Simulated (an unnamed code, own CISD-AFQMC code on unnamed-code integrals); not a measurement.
H2FNSi, SMILES `N[Si]F` (lower singlet) (charge 0, multiplicity 1). This singlet lies 2.76 eV below the relaxed triplet at the level frozen-core CCSD(T)/cc-pVTZ // PBE0-D3(BJ)/def2-TZVP (unnamed code).

Z-matrix (Å, degrees):
```
N
H 1 1.0081
H 1 1.0103 2 112.85
Si 1 1.7022 2 122.14 3 -179.99
F 4 1.6221 1 98.49 2 179.97
```
Charge 0, multiplicity 1.

Frozen-core energies in cc-pVDZ from the unnamed code at a geometry from PBE0-D3(BJ)/def2-TZVP; the HF reference has <S^2> = 0.00 and the T1 diagnostic is 0.015.

```
level    energy (Ha)
-------  -----------
HF        -444.04720
MP2       -444.48631
CCSD      -444.50921
CCSD(T)   -444.51982
```

Question: Estimate the energies of CCSDT, phaseless AFQMC, CISD trial (own CISD-AFQMC code on the unnamed code integrals; ±0.40 mHa) and CCSDT(Q), and give each level's difference from CCSDT(Q).

Answer: 
```tsv
level	energy (Ha)	difference from CCSDT(Q) (mHa)
MP2	-444.48631	35.42
CCSD	-444.50921	12.52
CCSD(T)	-444.51982	1.91
CCSDT	-444.52052	1.21
phaseless AFQMC, CISD trial (own CISD-AFQMC code on the unnamed code integrals; ±0.40 mHa)	-444.52234	-0.61
CCSDT(Q)	-444.52173	0.00
```
